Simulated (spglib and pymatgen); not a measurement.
Total pair distribution g(r) of the ideal crystal, all pairs weighted alike, broadened by a Gaussian of σ = 0.08 Å:

```
r (Å) | g(r)
      1.6 |  0.00
      1.7 |  0.01
      1.8 | ## 0.30
      1.9 | ########## 1.46
      2.0 | ############### 2.06
      2.1 | ############ 1.72
      2.2 | ##### 0.64
      2.3 |  0.06
      2.4 |  0.00
      2.5 |  0.01
      2.6 | ## 0.24
      2.7 | ############ 1.62
      2.8 | ########################### 3.83
      2.9 | ############################## 4.18
      3.0 | ############### 2.12
      3.1 | ### 0.43
      3.2 |  0.02
      3.3 |  0.04
      3.4 | #### 0.53
      3.5 | ########## 1.36
      3.6 | ##### 0.74
      3.7 | # 0.09
      3.8 | # 0.10
      3.9 | ### 0.44
      4.0 | ######### 1.32
      4.1 | ########## 1.42
      4.2 | #### 0.49
      4.3 | # 0.16
      4.4 | ##### 0.70
      4.5 | ############### 2.11
      4.6 | ############ 1.72
      4.7 | ### 0.41
      4.8 | ##### 0.69
      4.9 | #################### 2.76
      5.0 | ######################## 3.40
      5.1 | ######### 1.27
      5.2 | # 0.13
      5.3 |  0.00
      5.4 |  0.00
      5.5 |  0.02
      5.6 | ### 0.45
      5.7 | ############ 1.74
      5.8 | ########## 1.43
      5.9 | ### 0.42
      6.0 | ####### 0.99
```

### Question
Pick the candidate that matches the pair distribution.
A) K2NaCrF6, Fm-3m (No. 225), a = b = c = 8.4312 Å, α = β = γ = 90.00°
B) Cs2KCrF6, Fm-3m (No. 225), a = b = c = 9.1828 Å, α = β = γ = 90.00°
C) K2LiCrF6, Fm-3m (No. 225), a = b = c = 8.1164 Å, α = β = γ = 90.00°

### Answer
C, K2LiCrF6, Fm-3m (No. 225), a = b = c = 8.1164 Å, α = β = γ = 90.00°

Other candidates: K2NaCrF6, DFT-relaxed, Materials Project mp-554252; Cs2KCrF6, DFT-relaxed, Materials Project mp-560956.

Structure: Materials Project mp-1111927, relaxed with DFT. Analysis: spglib and pymatgen, 0.01 Å.
